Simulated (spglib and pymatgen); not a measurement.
The cell below is in an arbitrary setting: basis, origin, orientation and order of atoms are not standard.

```
CELL_PARAMETERS angstrom
     -2.13179     3.69236    16.22379
      4.26357     0.00000    16.22379
      2.13179     3.69236    16.22379
ATOMIC_POSITIONS crystal
  Cs 0.32168 0.68441 0.22270
  Cs 0.48835 0.51775 0.72270
  Pr 0.40502 0.10108 0.47270
  Pr 0.90502 0.60108 0.97270
  S  0.14405 0.17345 0.06700
  S  0.66598 0.02871 0.87840
  S  0.97738 0.34011 0.56700
  S  0.83265 0.86205 0.37840
```

Determine the space group and list the independent atoms.

Hexagonal, point group 6/mmm, Pearson symbol hP8; the primitive cell holds 8 atoms. Sites, in one of the equivalent choices of origin:

Space group P6₃/mmc (No. 194); a = b = 4.2636 Å, c = 16.2238 Å, α = β = 90.00°, γ = 120.00°

```csv
atom,site,symmetry,x,y,z
Cs,2c,-6m2,0.3333,0.6667,0.2500
Pr,2a,-3m.,0.0000,0.0000,0.0000
S,4f,3m.,0.6667,0.3333,0.0943
```

Coordinates from mp-9037 of the Materials Project (computed, not measured). By spglib and pymatgen, symprec 0.01 Å.
